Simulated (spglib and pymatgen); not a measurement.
# Nd(Al₂Fe)₄ structure problem

```
CELL_PARAMETERS angstrom
     -4.39574     4.39574     2.52497
      4.39574    -4.39574     2.52497
      4.39574     4.39574    -2.52497
ATOMIC_POSITIONS crystal
  Nd 0.00000 0.00000 0.00000
  Al 0.34206 0.00000 0.34206
  Al 0.65794 0.00000 0.65794
  Al 0.00000 0.65794 0.65794
  Al 0.00000 0.34206 0.34206
  Al 0.27668 0.50000 0.77668
  Al 0.72332 0.50000 0.22332
  Al 0.50000 0.72332 0.22332
  Al 0.50000 0.27668 0.77668
  Fe 0.00000 0.00000 0.50000
  Fe 0.00000 0.50000 0.00000
  Fe 0.50000 0.50000 0.50000
  Fe 0.50000 0.00000 0.00000
```

**Question.** Give the reciprocal lattice vectors (with 2π) and the volume of the Brillouin zone.

**Answer.** rows in 1/Å:
```
0.0000  0.7147  1.2442
0.7147  0.0000  1.2442
0.7147  0.7147  0.0000
```

Zone volume 1.271 Å⁻³.

**Question.** How many irreducible k-points remain of a Γ-centred 8×8×8 mesh, with time reversal?

**Answer.** 59 of 512.

Coordinates from mp-1104273 of the Materials Project (computed, not measured). Worked out with spglib and pymatgen to 0.01 Å.
